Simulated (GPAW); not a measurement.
A self-consistent single point of ZnF2 (P4_2/mnm, 6 atoms in the cell) with GPAW.

Level of theory: PBE, GPAW PAW datasets PBE (gpaw-data 1.0.1) (plane waves; GPAW).

The change in words: lattice scaled by 0.98. Reference geometry:
```
CELL_PARAMETERS angstrom
      4.70000     0.00000     0.00000
      0.00000     4.70000     0.00000
      0.00000     0.00000     3.13000
ATOMIC_POSITIONS crystal
  Zn 0.00000 0.00000 0.00000
  Zn 0.50000 0.50000 0.50000
  F  0.30300 0.30300 0.00000
  F  0.80300 0.19700 0.50000
  F  0.19700 0.80300 0.50000
  F  0.69700 0.69700 0.00000
```

Reference input (self-consistent single point, DFT PBE, plane waves, GPAW PAW datasets PBE (gpaw-data 1.0.1)): mode = pw; ecut = 950 eV; xc = PBE; kpts = 5 5 7; mesh shift (steps) = 0 0 0; occupations.name = fermi-dirac; occupations.width = 0.01 eV; nbands = -6; convergence.density = 1e-05 e/electron; convergence.energy = 1e-05 eV/electron; convergence.bands = -4; symmetry.symmorphic = false. This run's input differs from it in these lines:

```diff
@@ -5,5 +5,5 @@
 atoms = Atoms(['Zn', 'Zn', 'F', 'F', 'F', 'F'],
-              cell=[[4.700000, 0.000000, 0.000000],
-                    [0.000000, 4.700000, 0.000000],
-                    [0.000000, 0.000000, 3.130000]],
+              cell=[[4.606000, 0.000000, 0.000000],
+                    [0.000000, 4.606000, 0.000000],
+                    [0.000000, 0.000000, 3.067400]],
               scaled_positions=[[0.000000, 0.000000, 0.000000],
```

Output (repeated stretches shortened):

```
     iter     time        total  log10-change:
                         energy   eigst   dens
iter:   1 --:--:--   -25.493616   +0.31
iter:   2 --:--:--   -24.968707   -0.27  -1.13
iter:   3 --:--:--   -23.139292   +0.01  -1.18
iter:   4 --:--:--   -23.872807   +0.17  -1.49
iter:   5 --:--:--   -23.857900   -0.20  -1.58
   [... 5 lines left out ...]
iter:  11 --:--:--   -23.210682   -2.35  -2.64
iter:  12 --:--:--   -23.208952   -2.92  -2.97
iter:  13 --:--:--   -23.207279   -3.91  -3.03
iter:  14 --:--:--   -23.207034   -3.75  -3.45
iter:  15 --:--:--   -23.206967c  -4.37  -3.73
iter:  16 --:--:--   -23.206941c  -5.90  -3.87
iter:  17 --:--:--   -23.207027c  -4.45  -3.90
iter:  18 --:--:--   -23.206920c  -4.84  -3.86
iter:  19 --:--:--   -23.207013c  -4.97  -4.18
iter:  20 --:--:--   -23.206924c  -4.72  -3.88
iter:  21 --:--:--   -23.206923c  -6.74  -4.81
iter:  22 --:--:--   -23.206922c  -6.95  -4.88
iter:  23 --:--:--   -23.206923c  -6.76  -5.11c
iter:  24 --:--:--   -23.206922c  -7.48c -4.99
iter:  25 --:--:--   -23.206922c  -7.98c -5.29c
Converged after 25 iterations.

Dipole moment: (-0.000000, -0.000000, -0.000000) |e|*Ang

Energy contributions relative to reference atoms: (reference = -108578.976447)

Kinetic:        +80.057228
Potential:      -68.579290
External:        +0.000000
XC:             -34.680493
Entropy (-ST):   -0.000000
Local:           -0.004367
SIC:             +0.000000
--------------------------
Free energy:    -23.206922
Extrapolated:   -23.206922

Showing only first 2 kpts
 Kpt  Band  Eigenvalues  Occupancy
  0    24      1.51671    2.00000
  0    25      1.94532    2.00000
  0    26      5.57533    0.00000
  0    27     11.63441    0.00000

  1    24      1.26421    2.00000
  1    25      1.77761    2.00000
  1    26      6.29119    0.00000
  1    27     11.85239    0.00000

Fermi level: 3.28799

Gap: 3.630 eV
Transition (v -> c):
   [... lines left out ...]
  0 Zn    0.00000    0.00000    0.00000
  1 Zn    0.00000   -0.00000    0.00000
  2 F    -0.08379   -0.08379    0.00000
  3 F    -0.08379    0.08379    0.00000
  4 F     0.08379   -0.08379    0.00000
  5 F     0.08379    0.08379    0.00000

Stress tensor:
    -0.082667     0.000000     0.000000
     0.000000    -0.082667     0.000000
     0.000000     0.000000    -0.097454
Stress (GPa, Voigt): [-13.2448 -13.2448 -15.6138   0.       0.       0.    ]
```

The run converged in 25 iterations. GPAW prints stress with tension positive. Against the reference run the free energy goes up by 46.0 meV/atom, the largest force goes from 0.015 to 0.118 eV/Å and the gap on the mesh goes from 3.521 to 3.630 eV.

At such cutoffs GPAW's stress carries a finite-basis (Pulay) error, which enters relaxed cells too; its log prints stress with tension positive.

The starting cell has typed, rounded lattice constants, without a prior relaxation at this level. For this run, on top of that: lattice scaled by 0.98.

Cost on one core of a shared machine: roughly 70 s.
